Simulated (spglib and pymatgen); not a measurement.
**NbFeF₆: one structure**

Space group R-3, hexagonal axes (No. 148); a = b = 5.500 Å, c = 14.344 Å, α = β = 90.00°, γ = 120.00°

```tsv
atom	site	symmetry	x	y	z
Nb	3b	-3.	0.0000	0.0000	0.5000
Fe	3a	-3.	0.0000	0.0000	0.0000
F	18f	1	0.0071	0.4163	0.2489
```

Task: Which reflections appear in the electron diffraction pattern down [011]?

Result: one of each Friedel pair, out to 0.88 1/Å (kinematic intensities, thin crystal, no double diffraction; above 0.5 % of the strongest):

| hkl | g (1/Å) | d (Å) | I (%) |
|---|---|---|---|
| 0 1 -1 | 0.221 | 4.520 | 12 |
| 0 2 -2 | 0.442 | 2.260 | 15 |
| 3 -1 1 | 0.560 | 1.786 | 24 |
| 3 -2 2 | 0.573 | 1.746 | 83 |
| 300 | 0.630 | 1.588 | 100 |
| 3 -3 3 | 0.664 | 1.507 | 2.3 |
| 0 3 -3 | 0.664 | 1.507 | 0.9 |
| 3 1 -1 | 0.760 | 1.315 | 13 |
| 3 -4 4 | 0.807 | 1.240 | 7.7 |
| 0 4 -4 | 0.885 | 1.130 | 20 |

The structure is the DFT-relaxed one (GGA, GGA+U or r2SCAN) of Materials Project entry mp-541138. By spglib and pymatgen, symprec 0.01 Å.
